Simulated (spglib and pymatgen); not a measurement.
MnP: a form to analyse

```yaml
crystal:
  lattice:
    - [5.15499, 0.00000, 0.00000]
    - [0.00000, 3.21773, 0.00000]
    - [0.00000, 0.00000, 5.79609]
  atoms:
    - { symbol: Mn, position: [0.00327, 0.25000, 0.69490] }
    - { symbol: Mn, position: [0.99673, 0.75000, 0.30510] }
    - { symbol: Mn, position: [0.49673, 0.75000, 0.19490] }
    - { symbol: Mn, position: [0.50327, 0.25000, 0.80510] }
    - { symbol: P, position: [0.18709, 0.25000, 0.07326] }
    - { symbol: P, position: [0.81291, 0.75000, 0.92674] }
    - { symbol: P, position: [0.31291, 0.75000, 0.57326] }
    - { symbol: P, position: [0.68709, 0.25000, 0.42674] }
```

Reduce this cell to its standard setting and name the space group.

Orthorhombic, point group mmm, Pearson symbol oP8; the primitive cell holds 8 atoms. Sites, in one of the equivalent choices of origin:

Space group Pnma (No. 62); a = 5.155 Å, b = 3.218 Å, c = 5.796 Å, α = β = γ = 90.00°

```json
[
 {"atom": "Mn", "site": "4c", "symmetry": ".m.", "x": "0.0033", "y": "0.2500", "z": "0.6949"},
 {"atom": "P", "site": "4c", "symmetry": ".m.", "x": "0.1871", "y": "0.2500", "z": "0.0733"}
]
```

Structure: Materials Project mp-2662, relaxed with DFT. (spglib and pymatgen; tolerance 0.01 Å.)
